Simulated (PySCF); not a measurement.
Gas-phase reaction: 4 CF₃ + 2 C₃H₇ (n-propyl) = 3 CH₂FCF₃ + C₄H₈ (isobutene)

Energies from PySCF (xtb for GFN2), thermal terms from the rigid-rotor harmonic-oscillator model, ideal gas at 1 bar. † marks an energy on the PBE0/def2-TZVP geometry and frequencies; other levels use their own. MP2 and CCSD(T) freeze the core. 6-31G* has spherical d functions here. Open shells (unrestricted): CF₃ (multiplicity 2), C₃H₇ (n-propyl) (multiplicity 2); the rest are closed-shell singlets. GFN2 has no spin-polarisation term. B3LYP is the form with VWN-RPA correlation. No R ln 2 is added for the mirror-image form of C₃H₇ (n-propyl). MP2 isn't extrapolated to the basis-set limit; its ΔH°(298 K) is -1042.1 kJ in def2-SVP and -1082.7 kJ in def2-TZVPP. CCSD(T) isn't extrapolated to the basis-set limit. The harmonic model lacks anharmonicity and excited electronic states, which grow with temperature; levels with a mode under 35 cm⁻¹ are left out. Internal rotation in C₃H₇ (n-propyl), CH₂FCF₃, C₄H₈ (isobutene) is treated as a harmonic vibration of one conformer, which makes the entropy rough. Warning, point group unlike the PBE0 one: C₃H₇ (n-propyl) (GFN2-xTB).

```csv
level,"ΔE electronic, kJ","ΔH°(298 K), kJ","ΔS°(298 K), J/K","ΔG°(2500 K), kJ"
B3LYP/6-31G*,-1033,-992,-393,-42
BLYP/def2-TZVP†,-983,-943,-396,13
CCSD(T)/def2-SVP†,-1066,-1027,-396,-71
GFN2-xTB,-1313,-1282,-393,-344
MP2/def2-SVP†,-1082,-1042,-396,-86
PBE/def2-TZVP†,-1015,-976,-396,-20
PBE0/def2-QZVP†,-1017,-977,-396,-21
PBE0/def2-TZVP,-1018,-978,-396,-22
r2SCAN/def2-TZVP†,-978,-938,-396,18
LDA/def2-TZVP†,-1192,-1152,-396,-196
```
ΔH° is lowest at GFN2-xTB and highest at r2SCAN/def2-TZVP†. No reference value is set beside these.
